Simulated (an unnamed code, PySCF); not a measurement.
Gas-phase reaction (SMILES): O=C1CC(F)C1 [3-fluorocyclobutan-1-one] + 6 C (CH4) -> C=O (CH2O) [formaldehyde] + 4 CC (C2H6) [ethane] + CF (CH3F) [fluoromethane]; bond separation energy.

Geometries: B3LYP-D3(BJ)/def2-TZVP minima from the unnamed code, one conformer each, not searched for the lowest. Correlated levels leave the core frozen unless marked. No spin-orbit coupling. Non-relativistic. Basis-set limits of correlation are two-point, X^-3; Hartree-Fock from the larger set. The bracket is a focal-point correction in the basis named. Thermal terms are rigid-rotor harmonic-oscillator values from B3LYP-D3(BJ) frequencies (unnamed code or PySCF) at 298.15 K and 1 atm. 1 Eh = 627.5095 kcal/mol.

```json
[
 {"species": "O=C1CC(F)C1", "E, RI-MP2/CBS(cc-pVTZ,cc-pVQZ)+[CCSD(T)-MP2]/cc-pVTZ (unnamed code) (Eh)": "-330.13677", "E, r2SCAN-D4/def2-TZVPD (unnamed code + dftd4) (Eh)": "-330.43229", "H - E (Eh)": "0.08926", "G - E (Eh)": "0.05349"},
 {"species": "C (CH4)", "E, RI-MP2/CBS(cc-pVTZ,cc-pVQZ)+[CCSD(T)-MP2]/cc-pVTZ (unnamed code) (Eh)": "-40.46125", "E, r2SCAN-D4/def2-TZVPD (unnamed code + dftd4) (Eh)": "-40.49957", "H - E (Eh)": "0.04840", "G - E (Eh)": "0.02728"},
 {"species": "C=O (CH2O)", "E, RI-MP2/CBS(cc-pVTZ,cc-pVQZ)+[CCSD(T)-MP2]/cc-pVTZ (unnamed code) (Eh)": "-114.39194", "E, r2SCAN-D4/def2-TZVPD (unnamed code + dftd4) (Eh)": "-114.48654", "H - E (Eh)": "0.03033", "G - E (Eh)": "0.00552"},
 {"species": "CC (C2H6)", "E, RI-MP2/CBS(cc-pVTZ,cc-pVQZ)+[CCSD(T)-MP2]/cc-pVTZ (unnamed code) (Eh)": "-79.71807", "E, r2SCAN-D4/def2-TZVPD (unnamed code + dftd4) (Eh)": "-79.79874", "H - E (Eh)": "0.07887", "G - E (Eh)": "0.05302"},
 {"species": "CF (CH3F)", "E, RI-MP2/CBS(cc-pVTZ,cc-pVQZ)+[CCSD(T)-MP2]/cc-pVTZ (unnamed code) (Eh)": "-139.63110", "E, r2SCAN-D4/def2-TZVPD (unnamed code + dftd4) (Eh)": "-139.73272", "H - E (Eh)": "0.04297", "G - E (Eh)": "0.01769"}
]
```

### Question
Work out ΔE and ΔH, ΔG, ΔS and the equilibrium constant at 298.15 K at the first level, then ΔH at the second.

### Answer

1. ΔE = [(-114.39194) + 4×(-79.71807) + (-139.63110)] - [(-330.13677) + 6×(-40.46125)] = 0.00895 Eh = 5.6 kcal/mol at RI-MP2/CBS(cc-pVTZ,cc-pVQZ)+[CCSD(T)-MP2]/cc-pVTZ.
2. The terms H - E add up to 0.00912 Eh, so ΔH = (0.00895 + (0.00912))×627.5095 = 11.3 kcal/mol.
3. The terms G - E add up to 0.01812 Eh, so ΔG = 17.0 kcal/mol, and ΔS = (0.00912 - (0.01812))×627509.5/298.15 = -18.9 cal/(mol K).
4. log10 K = -ΔG/(RT ln 10) = -12.5, with RT ln 10 = 1.3642 kcal/mol.
5. At r2SCAN-D4/def2-TZVPD the same steps give ΔE = 9.7 and ΔH = 15.4 kcal/mol, a shift of +4.1 from the first level.
6. These values are not checked against measurement here, since the tables used lack a sound gas-phase enthalpy of formation for at least one species.
